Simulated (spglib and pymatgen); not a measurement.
Cr2(SO4)3: a form to analyse

A powder of Cr$_{2}$(SO$_{4}$)$_{3}$ is trigonal.

Simulated powder pattern, Co Kα, λ = 1.79026 Å (kinematic, ideal powder, no thermal factors, no anomalous dispersion; the 18 strongest lines at most, above 1 %, up to 2θ = 90°):

| 2θ (°) | I/Imax (%) |
|---|---|
| 17.37 | 55 |
| 23.85 | 46 |
| 25.46 | 12 |
| 28.27 | 6.3 |
| 29.18 | 100 |
| 35.16 | 37 |
| 38.40 | 46 |
| 39.63 | 11 |
| 43.91 | 9.8 |
| 44.87 | 12 |
| 47.24 | 9.8 |
| 50.61 | 7.1 |
| 60.50 | 11 |
| 63.76 | 14 |
| 70.60 | 8.3 |
| 71.31 | 8.8 |
| 75.64 | 9.2 |
| 78.39 | 6.6 |

Task: Assign Miller indices and find the cell.

Result: Centring R, a = b = 8.1259 Å, c = 21.9928 Å, α = β = 90.00°, γ = 120.00°. Lines: 17.37° (0 1 -1 2), 23.85° (1 0 -1 4), 25.46° (1 1 -2 0), 28.27° (0006), 29.18° (1 1 -2 3)+(2 -1 -1 3), 35.16° (0 2 -2 4), 38.40° (2 -1 -1 6)+(1 1 -2 6), 39.63° (2 1 -3 1)+(3 -1 -2 1), 43.91° (3 -1 -2 4)+(2 1 -3 4), 44.87° (3 0 -3 0), 47.24° (3 0 -3 3)+(0 3 -3 3), 50.61° (2 -1 -1 9)+(1 1 -2 9), 60.50° (4 -2 -2 6)+(2 2 -4 6), 63.76° (3 -1 -2 10)+(2 1 -3 10), 70.60° (3 2 -5 4)+(5 -2 -3 4), 71.31° (4 1 -5 0)+(1 4 -5 0), 75.64° (1 3 -4 10)+(4 -3 -1 10), 78.39° (5 -1 -4 6)+(1 4 -5 6). The structure behind the pattern has space group R-3, hexagonal axes (No. 148); the lines alone need not fix it.

Coordinates from mp-19361 of the Materials Project (computed, not measured). By spglib and pymatgen, symprec 0.01 Å.
